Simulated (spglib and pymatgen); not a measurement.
The cell below is in an arbitrary setting: basis, origin, orientation and order of atoms are not standard.

```cif
data_As4Pt4Sr4
_chemical_formula_sum 'As4 Pt4 Sr4'
_space_group_name_H-M_alt 'P 1'
_space_group_IT_number 1
_cell_length_a 10.01366
_cell_length_b 10.01366
_cell_length_c 10.01366
_cell_angle_alpha 43.210
_cell_angle_beta 129.677
_cell_angle_gamma 155.452
loop_
_space_group_symop_operation_xyz
  'x, y, z'
loop_
_atom_site_label
_atom_site_type_symbol
_atom_site_fract_x
_atom_site_fract_y
_atom_site_fract_z
_atom_site_occupancy
As1 As 0.63589 0.37460 0.92093 1
As2 As 0.13589 0.37460 0.42093 1
As3 As 0.88589 0.04126 0.00427 1
As4 As 0.38589 0.04126 0.50427 1
Pt1 Pt 0.88589 0.37460 0.67093 1
Pt2 Pt 0.13589 0.04126 0.75427 1
Pt3 Pt 0.38589 0.37460 0.17093 1
Pt4 Pt 0.63589 0.04126 0.25427 1
Sr1 Sr 0.26089 0.70793 0.96260 1
Sr2 Sr 0.51089 0.70793 0.71260 1
Sr3 Sr 0.01089 0.70793 0.21260 1
Sr4 Sr 0.76089 0.70793 0.46260 1
```

Problem. Reduce this cell to its standard setting and name the space group.

Solution. Hexagonal, point group 6/mmm, Pearson symbol hP6; the primitive cell holds 6 atoms. Sites, in one of the equivalent choices of origin:

Space group P6₃/mmc (No. 194); a = b = 4.258 Å, c = 9.063 Å, α = β = 90.00°, γ = 120.00°

| atom | site | symmetry | x | y | z |
|---|---|---|---|---|---|
| Sr | 2a | -3m. | 0.0000 | 0.0000 | 0.0000 |
| As | 2d | -6m2 | 0.6667 | 0.3333 | 0.2500 |
| Pt | 2c | -6m2 | 0.3333 | 0.6667 | 0.2500 |

The structure is the DFT-relaxed one (GGA, GGA+U or r2SCAN) of Materials Project entry mp-8456. Analysis: spglib and pymatgen, 0.01 Å.
